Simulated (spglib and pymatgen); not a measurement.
Space group Imma (No. 74); a = 4.245 Å, b = 4.336 Å, c = 14.544 Å, α = β = γ = 90.00°

```tsv
atom	site	symmetry	x	y	z
Ce	4e	mm2	0.0000	0.2500	0.1217
Ga	4e	mm2	0.0000	0.2500	0.7099
Ge	4e	mm2	0.0000	0.2500	0.5429
```

Q: How many optical modes are there at Γ, of which symmetry, and which show in IR and Raman spectra?

A: Point group mmm, 6 atoms in the primitive cell, 18 modes. Γ = 3Ag + 3B2g + 3B3g + 3B1u + 3B2u + 3B3u. Acoustic: B1u + B2u + B3u. IR active: 2B1u + 2B2u + 2B3u. Raman active: 3Ag + 3B2g + 3B3g. Silent: none. (Labels as in phonopy's character tables, standard setting.)

Coordinates from mp-1226599 of the Materials Project (computed, not measured). Worked out with spglib and pymatgen to 0.01 Å.
